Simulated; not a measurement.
# H2Pb (model cell, started as CdI2 type): phonons and vibrational spectra

Task: relax H2Pb (model cell, started as CdI2 type), then find its harmonic phonons.

Calculated with an electronic-structure code; DFT r2SCAN, scalar-relativistic, plane waves, PAW.

The structure was built from a prototype and need not be the compound's stable phase.

### Step 1. The structure

Symmetry: P-3m1, No. 164, trigonal system. The conventional cell has a = 3.756 Å, b = 3.756 Å, c = 6.084 Å, α = 90.00°, β = 90.00°, γ = 120.00°. Nearest to Pb lie 6 H at 2.65 Å. Nearest to H lie 3 Pb at 2.65 Å. Farther neighbours are not listed.

As a file:

```cif
data_structure
_symmetry_space_group_name_H-M 'P 1'
_symmetry_Int_Tables_number 1
_cell_length_a 3.7555
_cell_length_b 3.7555
_cell_length_c 6.0839
_cell_angle_alpha 90.000
_cell_angle_beta 90.000
_cell_angle_gamma 120.000
_cell_volume 74.31
loop_
_atom_site_label
_atom_site_type_symbol
_atom_site_fract_x
_atom_site_fract_y
_atom_site_fract_z
_atom_site_occupancy
Pb1 Pb 0.00000 0.00000 0.00000 1
H2 H 0.33333 0.66667 0.25000 1
H3 H 0.66667 0.33333 0.75000 1
```

### Step 2. Rough relaxation

A rough relaxation comes first, because large forces or stress need no tight tolerances yet.

Input file input.yaml:

```yaml
crystal:
  lattice:
    - [3.7555, 0.0, 0.0]
    - [-1.87775, 3.25236, 0.0]
    - [0.0, 0.0, 6.08391]
  atoms:
    - { symbol: Pb, position: [0.0, 0.0, 0.0] }
    - { symbol: H, position: [0.333333, 0.666667, 0.25] }
    - { symbol: H, position: [0.666667, 0.333333, 0.75] }
kpoints:
  mp_grid: { grid: [6, 6, 4] }
hamiltonian:
  xc: r2scan
scf:
  occupations: { method: gaussian, width: 0.1 }
output:
  forces: true
  stress: true
  eigenvalues: true
relax:
  adjacent_minimum: "off"
  f_tol: 0.05
  max_steps: 80
  cell: { stress_tol: 0.5 }
```

Started as:

```sh
$ dft run input.yaml --threads 4 --pin off --max-ram 7168MiB --backend cpu --events-out ev --progress --plain --runs-dir out
```

Numbers of over 12 decimals in the logs are rounded to 6 here.

What it wrote:

```text
[...]
cell:  # Å, volume = 41.5485 Å³
    - [3.748814, 0, 2.1215492742678097e-16]
    - [-1.874407, 3.246568, -1.0607746371339048e-16]
    - [3.4369089809860886e-16, 0, 3.413794]
  atoms:
    - { symbol: Pb, position: [0, 0, 1.1405319776109818e-18] }
    - { symbol: H, position: [0.333333, 0.666667, 0.233195] }
    - { symbol: H, position: [0.666667, 0.333333, 0.766805] }
[key lines of the parts left out:]
SCF converged after 3 iterations
Free energy (F): -11951.246590 eV
Fermi energy:    7.569657 eV
P = ⅓ Tr σ = -0.0614 GPa (-0.614 kbar)
```

The job ended after 1.9 min (4 threads of Arm Neoverse N1, shared host; peak memory 0.52 GiB; 2.2 min of CPU time).

Relaxation path:

| step | energy less that of the first step (eV) | largest force component (eV/Å) | pressure (GPa) | volume (Å³) |
| --- | --- | --- | --- | --- |
| 1 | 0.0000 | 0.9795 | -4.25 | 74.31 |
| 2 | -0.4086 | 0.6543 | -2.36 | 70.82 |
| 3 | -0.6282 | 0.2906 | -0.40 | 68.43 |
| 4 | -0.6869 | 0.0295 | -0.55 | 70.17 |
| 5 | -0.6928 | 0.0183 | -0.06 | 68.05 |
| 6 | -0.7000 | 0.0085 | 0.13 | 65.43 |
| 7 | -0.7173 | 0.0128 | 0.00 | 61.85 |
| 8 | -0.7417 | 0.0254 | -0.63 | 58.24 |
| 9 | -0.7875 | 0.0552 | -1.53 | 54.28 |
| 10 | -0.8504 | 0.1026 | -1.10 | 50.02 |
| 11 | -0.9167 | 0.1217 | -0.59 | 46.21 |
| 12 | -0.9677 | 0.1028 | 0.15 | 42.82 |
| 13 | -0.9679 | 0.0108 | 1.36 | 39.72 |
| 14 | -0.9801 | 0.0348 | -0.24 | 41.68 |
| 15 | -0.9762 | 0.0485 | -0.48 | 41.63 |
| 16 | -0.9807 | 0.0005 | -0.05 | 41.55 |
| 17* | -0.9800 | 0.0004 | -0.06 | 41.55 |

Relaxation steps marked * repeat the geometry before them on a plane-wave basis chosen anew for their cell, so energy and pressure can jump there. Relaxation steps 13, 15 were tried and not accepted.

Forces are held to the 12 operations that the run works with; a distortion that breaks them can't arise in this run.

| cell as run | before | after | change |
| --- | --- | --- | --- |
| a (Å) | 3.756 | 3.749 | -0.2 % |
| b (Å) | 3.756 | 3.749 | -0.2 % |
| c (Å) | 6.084 | 3.414 | -43.9 % |
| volume (Å³/atom) | 24.77 | 13.85 | -44.1 % |

The atoms that moved most (Å, as changes of fractional coordinates times the final cell):

| atom | dx | dy | dz | length |
| --- | --- | --- | --- | --- |
| H2 | 0.000 | 0.000 | -0.057 | 0.057 |
| H3 | 0.000 | 0.000 | 0.057 | 0.057 |

The relaxed structure:

```xyz
3
Lattice="3.7488 0.0000 0.0000 -1.8744 3.2466 0.0000 0.0000 0.0000 3.4138" Properties=species:S:1:pos:R:3 pbc="T T T"
Pb    0.0000    0.0000    0.0000
H     0.0000    2.1644    0.7961
H     1.8744    1.0822    2.6177
```

This step gave:

```
pressure          : -0.06139 GPa
volume per atom   : 13.85 Å³
gap on the k-mesh : 0 eV
```

In this step the volume went from 24.77 to 13.85 Å³/atom.

### Step 3. Bringing the structure to rest

Harmonic phonons are second derivatives at a point where the forces vanish, and they are wanted at zero stress, so atoms and cell are relaxed first.

input.yaml, the sections that differ from step 2:

```yaml
crystal:
  lattice:
    - [3.7488141013, 0.0, 0.0]
    - [-1.8744070506, 3.2465682458, 0.0]
    - [0.0, 0.0, 3.4137943843]
  atoms:
    - { symbol: Pb, position: [0.0, 0.0, 0.0] }
    - { symbol: H, position: [0.3333333333, 0.6666666667, 0.2331949603] }
    - { symbol: H, position: [0.6666666667, 0.3333333333, 0.7668050397] }
kpoints:
  mp_grid: { grid: [12, 12, 12] }
relax:
  adjacent_minimum: "off"
  f_tol: 0.005
  max_steps: 80
  cell: { stress_tol: 0.05 }
# hamiltonian, scf, output: as in step 2
```

What it wrote:

```text
[...]
Crystal: 3 atoms, lattice volume = 41.549 Å³
Basis set: ecut = 500 eV, 1033 PW (Γ), exchange–correlation on 120×120×100 points (64 copies of the dense FFT grid, shifted against one another)
Bands: 12, of which v1, the nominal top of the filled ones, is band 8 counted from 1 (7 counted from 0)
Symmetry: 12 space group operations
[...]
k-points: 193 of 1728
[...]
--- Relaxed structure (5 steps of the walk, 5 accepted, 1 SCFs on fresh bases) ---
[...]
cell:  # Å, volume = 42.4252 Å³
    - [3.726031, -2.869214337576817e-11, 0]
    - [-1.863015, 3.226837, 0]
    - [0, 0, 3.528585]
  atoms:
    - { symbol: Pb, position: [0, 0, 0] }
    - { symbol: H, position: [0.333333, 0.666667, 0.229740] }
    - { symbol: H, position: [0.666667, 0.333333, 0.770260] }
[key lines of the parts left out:]
SCF converged after 5 iterations
Free energy (F): -11951.221720 eV
Fermi energy:    7.320190 eV
P = ⅓ Tr σ = 0.0047 GPa (0.047 kbar)
```

Wall time 1.8 min (4 threads); peak memory 0.56 GiB.

The steps of the relaxation:

| step | energy less that of the first step (eV) | largest force component (eV/Å) | pressure (GPa) | volume (Å³) |
| --- | --- | --- | --- | --- |
| 1 | 0.0000 | 0.0282 | 0.00 | 41.55 |
| 2 | -0.0038 | 0.0434 | 0.39 | 41.97 |
| 3 | -0.0051 | 0.0003 | 0.10 | 42.27 |
| 4 | -0.0051 | 0.0004 | -0.05 | 42.46 |
| 5 | -0.0051 | 0.0003 | 0.00 | 42.43 |
| 6* | -0.0053 | 0.0003 | 0.00 | 42.43 |

Relaxation steps marked * repeat the geometry before them on a plane-wave basis chosen anew for their cell, so energy and pressure can jump there.

The run keeps the 12 symmetry operations that it works with, so distortions that break them were not tested.

| conventional cell, symmetrised | before | after | change |
| --- | --- | --- | --- |
| a (Å) | 3.749 | 3.726 | -0.6 % |
| b (Å) | 3.749 | 3.726 | -0.6 % |
| c (Å) | 3.414 | 3.529 | +3.4 % |
| volume (Å³/atom) | 13.85 | 14.14 | +2.1 % |

The atoms that moved most (Å, as changes of fractional coordinates times the final cell):

| atom | dx | dy | dz | length |
| --- | --- | --- | --- | --- |
| H3 | 0.000 | 0.000 | 0.012 | 0.012 |
| H2 | 0.000 | 0.000 | -0.012 | 0.012 |

The relaxed structure:

```cif
data_structure
_symmetry_space_group_name_H-M 'P 1'
_symmetry_Int_Tables_number 1
_cell_length_a 3.7260
_cell_length_b 3.7260
_cell_length_c 3.5286
_cell_angle_alpha 90.000
_cell_angle_beta 90.000
_cell_angle_gamma 120.000
_cell_volume 42.43
loop_
_atom_site_label
_atom_site_type_symbol
_atom_site_fract_x
_atom_site_fract_y
_atom_site_fract_z
_atom_site_occupancy
Pb1 Pb 0.00000 0.00000 0.00000 1
H2 H 0.33333 0.66667 0.22974 1
H3 H 0.66667 0.33333 0.77026 1
```

This step gave:

```yaml
pressure: 0.004711 GPa
volume_per_atom: 14.14 Å³
```

In this step the volume went from 13.85 to 14.14 Å³/atom.

### Step 4. Relaxing to small forces for the phonons

Phonons need a cell at rest on their own settings, so the relaxation is repeated with tight tolerances on forces and stress on the k mesh and occupations of the first response run.

input.yaml, the sections that differ from step 3:

```yaml
crystal:
  lattice:
    - [3.7260306158, 0.0, 0.0]
    - [-1.8630153079, 3.2268371686, 0.0]
    - [0.0, 0.0, 3.5285852474]
  atoms:
    - { symbol: Pb, position: [0.0, 0.0, 0.0] }
    - { symbol: H, position: [0.3333333333, 0.6666666667, 0.2297404021] }
    - { symbol: H, position: [0.6666666667, 0.3333333333, 0.7702595979] }
scf:
  occupations: { method: methfessel_paxton, width: 0.15 }
relax:
  adjacent_minimum: "off"
  f_tol: 0.001
  max_steps: 60
  cell: { stress_tol: 0.01 }
# kpoints, hamiltonian, output: as in step 3
```

What it wrote:

```text
[...]
Crystal: 3 atoms, lattice volume = 42.425 Å³
Basis set: ecut = 500 eV, 1117 PW (Γ), exchange–correlation on 120×120×108 points (64 copies of the dense FFT grid, shifted against one another)
Bands: 12, of which v1, the nominal top of the filled ones, is band 8 counted from 1 (7 counted from 0)
Symmetry: 12 space group operations
[...]
k-points: 193 of 1728
[...]
--- Relaxed structure (3 steps of the walk, 3 accepted, 1 SCFs on fresh bases) ---
[...]
cell:  # Å, volume = 42.4463 Å³
    - [3.726359, 0.0, -1.950606955912479e-19]
    - [-1.863180, 3.227122, 0]
    - [-1.8472427196064757e-19, 0, 3.529715]
  atoms:
    - { symbol: Pb, position: [0, 0, 0] }
    - { symbol: H, position: [0.333333, 0.666667, 0.229633] }
    - { symbol: H, position: [0.666667, 0.333333, 0.770367] }
[key lines of the parts left out:]
SCF converged after 4 iterations
Free energy (F): -11951.220540 eV
Fermi energy:    7.319374 eV
P = ⅓ Tr σ = 0.0005 GPa (0.005 kbar)
```

Run time: 63 s. Hardware: 4 threads; peak memory 0.56 GiB; 98 s of CPU time.

Little changed from the start: no atom moved by 0.005 Å and no cell edge by 0.1 %.

Numbers from this step:

| Item | Value |
| --- | --- |
| pressure | 4.87e-4 GPa |
| volume per atom | 14.15 Å³ |

The largest force component left is 0.089 meV/Å and the pressure is 0.000 GPa, within the tolerances set. The cell now holds 14.15 Å³/atom.

### Step 5. Zone-centre response

The zone centre comes first: it holds the modes that light can see, as far as symmetry allows. No field response is asked, since the mesh shows no gap.

input.yaml, the sections that differ from step 4:

```yaml
crystal:
  lattice:
    - [3.726359432, 0.0, 0.0]
    - [-1.863179716, 3.2271219317, 0.0]
    - [0.0, 0.0, 3.5297147904]
  atoms:
    - { symbol: Pb, position: [0.0, 0.0, 0.0] }
    - { symbol: H, position: [0.3333333333, 0.6666666667, 0.2296328954] }
    - { symbol: H, position: [0.6666666667, 0.3333333333, 0.7703671046] }
output:
  eigenvalues: true
phonons:
  method: dfpt
# kpoints, hamiltonian, scf: as in step 4
# relax: removed
```

What it wrote:

```text
[...]
Crystal: 3 atoms, lattice volume = 42.446 Å³
Basis set: ecut = 500 eV, 1117 PW (Γ), exchange–correlation on 150×150×135 points (125 copies of the dense FFT grid, shifted against one another)
Bands: 12, of which v1, the nominal top of the filled ones, is band 8 counted from 1 (7 counted from 0)
Symmetry: 12 space group operations
k-points: 476 of 1728 (irreducible under 2 space group operations, time reversal used)
[...]
SCF iter   1: F=—  HF=-11951.211476 eV  |F-HF|=—  |Δ(HF+E_count)|=         —  Δρ=6.48e-3  dr2=1.04e-2  dr2_τ=1.61e-3  ethr=1.77e-3  ⟨swp⟩=5.3  Hψ=33849  notcnv=0
[...]
SCF iter   9: F=-11951.220540 eV  HF=-11951.220540 eV  |F-HF|=5.46e-12  |Δ(HF+E_count)|=  4.37e-11  S|Δr|=    0.00e0  Δρ=7.50e-8  dr2=1.89e-12  dr2_τ=7.85e-14  ethr=1.00e-12  ⟨swp⟩=5.9  Hψ=33602  notcnv=0
SCF 1 converged in 9 iterations: F = -11951.220540 eV  dr2 = 1.89e-12
[...]
DFPT response loops at Γ: preconditioner auto → Kerker (q_TF=auto, 2.319 Å⁻¹) (partly filled bands, converged f_vac=0.000); β = 1.00, the filter's whole step (`scf.mixing.beta` (0.50) is not read by the response loops under this deck's `scf.mixing.preconditioner`; to damp them name `kerker` or `kerker_dos`, under which they read `scf.mixing.beta`, and type it under 1.00, their step now; both keys bind the ground state too); Broyden in place of MSR1
SCF converged after 9 iterations
[...]
Free energy (F): -11951.220540 eV
[...]
Internal energy: -11951.220056 eV  (E = F + TS)
E sigma→0 (E₀):  -11951.220419 eV
Entropy (-TS):   -0.000484 eV (-0.161 meV/atom)
Fermi energy:    7.319374 eV
[...]
--- Band table (eV; the first three rows and the last of 476) ---
  k-point 0: bands = [... 4 lower, -10.1399, -4.4790, 5.6932, 9.6215, 11.9311, 11.9311, 13.1090, 14.3404]
  k-point 1: bands = [... 4 lower, -10.1448, -4.4059, 5.4431, 9.6783, 12.0135, 12.0135, 12.2896, 15.5675]
  k-point 2: bands = [... 4 lower, -10.1580, -4.1915, 4.7567, 9.8357, 11.4791, 12.2495, 12.2495, 17.1873]
  k-point 475: bands = [... 4 lower, -10.0732, -0.2996, 3.7906, 3.8297, 6.6681, 10.1511, 10.6254, 17.2231]
--- Phonons (Γ-DFPT): 4 representative perturbations + reference, on 476 of 1728 k-points (Σ response iterations 31) ---
  k mesh reduced under 2 symmetry operations, with k and −k counted as one. Each operation leaves every solved perturbation unchanged. A smaller set is not considered because the functional reads the kinetic-energy density
  ASR residual: 8.171e-5 → 0.000e0 eV/Å²; symmetrization residual: 1.333e-6 eV/Å²
  ASR residual per site (eV/Å²): 8.17e-5 2.67e-5 2.67e-5
  Γ frequencies (cm⁻¹): -310.34 -310.34 0.00 0.00 0.00 408.83 805.61 870.37 870.37
  non-analytic LO–TO correction: not included (Born effective charges unavailable; polar crystals: no LO–TO splitting at Γ)
```

Run time: 8.1 min. Hardware: 4 threads; peak memory 1.6 GiB.

Reading the cycles: dr2 is the Hartree energy of the density residual (eV), the measure of convergence; HF is the Harris–Foulkes estimate of the energy, which meets the free energy F at convergence.

Numbers from this step:

| Property | Result |
| --- | --- |
| sum-rule residual before enforcement | 8.17e-5 eV/Å² |
| point group | -3m |
| highest optical mode at the zone centre (no LO-TO term) | 870.4 cm⁻¹ |
| lowest optical zone-centre mode | -310.3 cm⁻¹ |

Patterns of degenerate modes are one choice out of their space. Modes at Γ, with each element's share of the kinetic energy (negative means imaginary):

| mode | frequency (cm⁻¹) | symmetry | Pb % | H % |
| --- | --- | --- | --- | --- |
| 1 | -310.3 | Eu | 1 | 99 |
| 2 | -310.3 | Eu | 1 | 99 |
| 3 | 0.0 | acoustic | 99 | 1 |
| 4 | 0.0 | acoustic | 99 | 1 |
| 5 | 0.0 | acoustic | 99 | 1 |
| 6 | 408.8 | A2u | 1 | 99 |
| 7 | 805.6 | A1g | 0 | 100 |
| 8 | 870.4 | Eg | 0 | 100 |
| 9 | 870.4 | Eg | 0 | 100 |

Displacements in mode 2 (-310.3 cm⁻¹), the largest set to 1:
```
Pb1  0.00 -0.01  0.00
H2   0.00  1.00  0.00
H3   0.00  1.00  0.00
```

Displacements in mode 7 (805.6 cm⁻¹), the largest set to 1:
```
Pb1  0.00  0.00  0.00
H2   0.00  0.00  1.00
H3   0.00  0.00 -1.00
```

Before it was imposed, the acoustic sum rule was missed by 8.2e-5 eV/Å². Small misses are needed for a sound result but don't prove that mesh and cutoff are converged. The lowest optical mode is imaginary, 310.3i cm⁻¹, so the energy falls along it.

[end of part 1 of 2]

[Logs are printed without paths, hosts, clocks, repeated set-up lines and the standing remarks that a program may print on its own settings, such as how far it seeks lower states.]

[Hosts, paths, dates, database ids (printed as entryN), source tags and the programs' standing remarks are cut or masked in the printed files.]
